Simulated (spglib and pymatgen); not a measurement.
This cell was written in a non-standard basis with a shifted origin.

```
CELL_PARAMETERS angstrom
     -3.71748     1.63644     1.62240
      0.37910    -5.71862    12.53227
      7.60284    -4.78090    10.45199
ATOMIC_POSITIONS crystal
  Pt 0.24331 0.95365 0.60424
  Pt 0.74331 0.62031 0.43757
  Pt 0.02943 0.95365 0.39036
  Pt 0.52943 0.62031 0.22369
  Sn 0.31520 0.62031 0.00946
  Sn 0.45754 0.95365 0.81847
  Sn 0.95754 0.62031 0.65180
  Sn 0.81520 0.95365 0.17613
  Sn 0.63637 0.28698 0.66397
  Sn 0.13637 0.28698 0.16397
```

Q: Reduce this cell to its standard setting and name the space group.

A: Hexagonal, point group 6/mmm, Pearson symbol hP10; the primitive cell holds 10 atoms. Sites, in one of the equivalent choices of origin:

Space group P6₃/mmc (No. 194); a = b = 4.374 Å, c = 13.068 Å, α = β = 90.00°, γ = 120.00°

```csv
atom,site,symmetry,x,y,z
Sn,4f,3m.,0.6667,0.3333,0.0712
Sn,2b,-6m2,0.0000,0.0000,0.2500
Pt,4f,3m.,0.3333,0.6667,0.1431
```

Coordinates from mp-30846 of the Materials Project (computed, not measured). By spglib and pymatgen, symprec 0.01 Å.
